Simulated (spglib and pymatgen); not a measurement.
Space group P2₁/c (No. 14); a = 5.709 Å, b = 9.511 Å, c = 8.284 Å, α = γ = 90.00°, β = 110.30°

```
atom  site  symmetry       x       y       z
----  ----  --------  ------  ------  ------
P       4e         1  0.1230  0.7384  0.2492
Pd      4e         1  0.5298  0.1328  0.0687
Pd      4e         1  0.2271  0.1351  0.4313
Pd      4e         1  0.2879  0.6335  0.0653
Pd      4e         1  0.1338  0.4191  0.2486
Pd      4e         1  0.6204  0.4191  0.2517
Pd      4e         1  0.0419  0.1352  0.0660
```

### Question
Expand the sites to the full conventional cell.

### Answer
28 atoms, in fractional coordinates:

```
atom       x       y       z
----  ------  ------  ------
P     0.1230  0.7384  0.2492
P     0.1230  0.7616  0.7492
P     0.8770  0.2384  0.2508
P     0.8770  0.2616  0.7508
Pd    0.4702  0.6328  0.4313
Pd    0.4702  0.8672  0.9313
Pd    0.5298  0.1328  0.0687
Pd    0.5298  0.3672  0.5687
Pd    0.2271  0.1351  0.4313
Pd    0.2271  0.3649  0.9313
Pd    0.7729  0.6351  0.0687
Pd    0.7729  0.8649  0.5687
Pd    0.2879  0.6335  0.0653
Pd    0.2879  0.8665  0.5653
Pd    0.7121  0.1335  0.4347
Pd    0.7121  0.3665  0.9347
Pd    0.1338  0.0809  0.7486
Pd    0.1338  0.4191  0.2486
Pd    0.8662  0.5809  0.7514
Pd    0.8662  0.9191  0.2514
Pd    0.3796  0.5809  0.7483
Pd    0.3796  0.9191  0.2483
Pd    0.6204  0.0809  0.7517
Pd    0.6204  0.4191  0.2517
Pd    0.0419  0.1352  0.0660
Pd    0.0419  0.3648  0.5660
Pd    0.9581  0.6352  0.4340
Pd    0.9581  0.8648  0.9340
```

Coordinates from mp-1618 of the Materials Project (computed, not measured). (spglib and pymatgen; tolerance 0.01 Å.)
